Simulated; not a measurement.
Pair distribution function (Li-O) of Li2O (antifluorite type), a model cell with F and charge-balancing vacancies on random sites, cell Li62O30F2, started from the crystal [in the run: it stayed crystalline; mean temperature 711 K (target 700 K); density 1.83 g/cm³, volume +9 % from the start crystal's; Γ point only, which a denser mesh shifts by 0.0 GPa in pressure and 0.00 eV/Å in forces], from MD at 711 K. Calculation: PBE (plane waves, PAW). Volume per atom 9.18 Å³, mean pressure -0.3 GPa.

```
r (Å) | g(r)
     1.18 |  0.00
     1.22 |  0.00
     1.26 |  0.00
     1.30 |  0.00
     1.34 |  0.00
     1.38 |  0.00
     1.42 |  0.00
     1.46 |  0.00
     1.50 |  0.00
     1.54 |  0.00
     1.58 |  0.01
     1.62 |  0.05
     1.66 | # 0.19
     1.70 | ### 0.49
     1.74 | ####### 1.15
     1.78 | ########### 1.91
     1.82 | ################# 2.91
     1.86 | ####################### 3.83
     1.90 | ########################### 4.56
     1.94 | ############################## 5.05
     1.98 | ############################ 4.73
     2.02 | ############################ 4.67
     2.06 | ######################## 4.06
     2.10 | ##################### 3.55
     2.14 | ################## 2.96
     2.18 | ############### 2.55
     2.22 | ########### 1.92
     2.26 | ########## 1.63
     2.30 | ####### 1.23
     2.34 | ###### 0.97
     2.38 | ##### 0.78
     2.42 | ### 0.58
     2.46 | ### 0.47
     2.50 | ## 0.34
     2.54 | ## 0.25
     2.58 | # 0.20
     2.62 | # 0.16
     2.66 | # 0.12
     2.70 | # 0.10
     2.74 |  0.07
     2.78 |  0.06
     2.82 |  0.05
     2.86 |  0.03
     2.90 |  0.03
     2.94 |  0.02
     2.98 |  0.02
     3.02 |  0.01
     3.06 |  0.01
     3.10 |  0.02
     3.14 |  0.02
     3.18 |  0.02
     3.22 |  0.04
     3.26 |  0.05
     3.30 |  0.07
     3.34 | # 0.10
     3.38 | # 0.17
     3.42 | # 0.21
     3.46 | ## 0.29
     3.50 | ### 0.42
     3.54 | ### 0.55
     3.58 | ##### 0.81
     3.62 | ###### 1.05
     3.66 | ######## 1.28
     3.70 | ######### 1.56
     3.74 | ########### 1.92
     3.78 | ############# 2.23
     3.82 | ################ 2.66
     3.86 | ################# 2.83
     3.90 | ################## 3.03
     3.94 | ################## 3.01
     3.98 | ################## 3.08
     4.02 | ################# 2.80
     4.06 | ############### 2.57
     4.10 | ############## 2.32
     4.14 | ############ 1.99
     4.18 | ######### 1.60
     4.22 | ####### 1.26
     4.26 | ###### 0.99
     4.30 | #### 0.72
     4.34 | ### 0.54
     4.38 | ## 0.38
     4.42 | ## 0.28
     4.46 | # 0.20
     4.50 | # 0.15
     4.54 | # 0.12
     4.58 | # 0.11
     4.62 | # 0.13
     4.66 | # 0.14
     4.70 | # 0.20
```

**Question.** State where the first shell ends and the number of neighbours in it.

**Answer.** first minimum near 3.1 Å (g down to about 0.01); 3.8 O round each Li and 7.8 Li round each O in the shell, from n = 4πρ∫r²g(r)dr.
